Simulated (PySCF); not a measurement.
Gas-phase reaction: Sr(OH)2 → Sr + 2 OH

Method: PySCF energies plus ideal-gas RRHO corrections (1 bar). 'Table' is the NASA 1993 thermochemical table (part measured, part estimated). † marks an energy on the PBE0/def2-TZVP geometry and frequencies; other levels use their own. MP2 freezes the core. Open shells (unrestricted): OH (multiplicity 2); the rest are closed-shell singlets. Spin-orbit splitting is ignored; it lowers the true energy and changes the entropy of OH. Sr: scalar-relativistic def2 core potential, no spin-orbit coupling. MP2 isn't extrapolated to the basis-set limit. The table's entry may be an old estimate for Sr(OH)2, OH (not checked at source).

```tsv
level	ΔH°(298 K), kJ
table	838.5
HF/def2-TZVP†	[?]
M06-2X/def2-TZVP†	793.3
MP2/def2-TZVPP†	[?]
PBE/def2-SVP	853.8
PBE0/def2-TZVP	[?]
```

**Question.** Some entries are withheld; supply them.

**Answer.** 
- HF/def2-TZVP†, ΔH°(298 K), kJ: 531.7
- MP2/def2-TZVPP†, ΔH°(298 K), kJ: 839.4
- PBE0/def2-TZVP, ΔH°(298 K), kJ: 792.4
